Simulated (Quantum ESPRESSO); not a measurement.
## Electric field gradients in Cs3InF6

```yaml
crystal:
  lattice:
    - [0.00000, 4.85882, 4.85882]
    - [4.85882, 0.00000, 4.85882]
    - [4.85882, 4.85882, 0.00000]
  atoms:
    - { symbol: Cs, position: [0.75000, 0.75000, 0.75000] }
    - { symbol: Cs, position: [0.25000, 0.25000, 0.25000] }
    - { symbol: Cs, position: [0.50000, 0.50000, 0.50000] }
    - { symbol: In, position: [0.00000, 0.00000, 0.00000] }
    - { symbol: F, position: [0.78591, 0.21409, 0.21409] }
    - { symbol: F, position: [0.21409, 0.78591, 0.78591] }
    - { symbol: F, position: [0.21409, 0.78591, 0.21409] }
    - { symbol: F, position: [0.78591, 0.21409, 0.78591] }
    - { symbol: F, position: [0.21409, 0.21409, 0.78591] }
    - { symbol: F, position: [0.78591, 0.78591, 0.21409] }
```
The geometry is a computed Materials Project entry, not a measured one. It is Cs3InF6 in Fm-3m; whether this form has been observed was not checked. Stability against distortions was not tested. Forces on the atoms reach 0.22 eV/Å at this level.

Convention: |Vzz| is the largest principal value, η_Q = (Vxx − Vyy)/Vzz, |C_Q| = |eQVzz/h|. Cores are frozen. Against all-electron runs on small test molecules, this scheme's |Vzz| missed by −6 to +4 % (−29 % in KF) on F. Static lattice: thermal averaging is not included.

Quadrupole moments taken as inputs (sizes, barn, from the tables of PySCF and pymatgen): ¹³³Cs 0.00343, ¹¹⁵In 0.77.

### Question
What do the calculations give at each independent site (field gradients by PBE PAW (JTH datasets; density from pw.x of a modified build of Quantum ESPRESSO, gradients reconstructed from it by a script), 22.5 Ha, k-mesh 4×4×4 through Γ)?

### Answer
```csv
site,site symmetry,Vzz (10²¹ V/m²),η_Q,∣C_Q∣ (MHz)
"Cs1 (atoms 1, 2)",-43m,0,–,0 (¹³³Cs)
Cs2 (atom 3),m-3m,0,–,0 (¹³³Cs)
In (atom 4),m-3m,0,–,0 (¹¹⁵In)
"F (atoms 5, 6, 7, 8, 9, 10)",4mm,6.43,0.00,–
```
